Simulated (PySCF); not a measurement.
Gas-phase reaction: Sn(OH)₂ + O₃ → SnO + 2 HO₂

Energies from PySCF, thermal terms from the rigid-rotor harmonic-oscillator model, ideal gas at 1 bar. † marks an energy on the PBE0/def2-TZVP geometry and frequencies. MP2 and CCSD(T) freeze the core. Open shells (unrestricted): HO₂ (multiplicity 2); the rest are closed-shell singlets. Sn: scalar-relativistic def2 core potential, no spin-orbit coupling. Sn(OH)₂: computed as isolated molecules; such fragments, hydroxides, amides, oligomers or adducts are transient or little studied in the gas. MP2 isn't extrapolated to the basis-set limit. CCSD(T) isn't extrapolated to the basis-set limit. Strong static correlation: O₃. Warning, large T1 diagnostic: O₃, SnO (CCSD(T)/def2-SVP†, CCSD(T)/def2-TZVPP†).

```json
[
 {"level": "BLYP/def2-TZVP†", "ΔH°(298 K), kJ": "…"},
 {"level": "CCSD(T)/def2-SVP†", "ΔH°(298 K), kJ": "…"},
 {"level": "CCSD(T)/def2-TZVPP†", "ΔH°(298 K), kJ": "265"},
 {"level": "HF/def2-TZVP†", "ΔH°(298 K), kJ": "46"},
 {"level": "MP2/def2-SVP†", "ΔH°(298 K), kJ": "306"},
 {"level": "MP2/def2-TZVPP†", "ΔH°(298 K), kJ": "…"},
 {"level": "PBE0/def2-QZVP†", "ΔH°(298 K), kJ": "245"},
 {"level": "r2SCAN/def2-TZVP†", "ΔH°(298 K), kJ": "…"},
 {"level": "LDA/def2-TZVP†", "ΔH°(298 K), kJ": "345"}
]
```

Question: What belongs in the gaps?

Answer: 
- BLYP/def2-TZVP†, ΔH°(298 K), kJ: 248
- CCSD(T)/def2-SVP†, ΔH°(298 K), kJ: 231
- MP2/def2-TZVPP†, ΔH°(298 K), kJ: 347
- r2SCAN/def2-TZVP†, ΔH°(298 K), kJ: 264
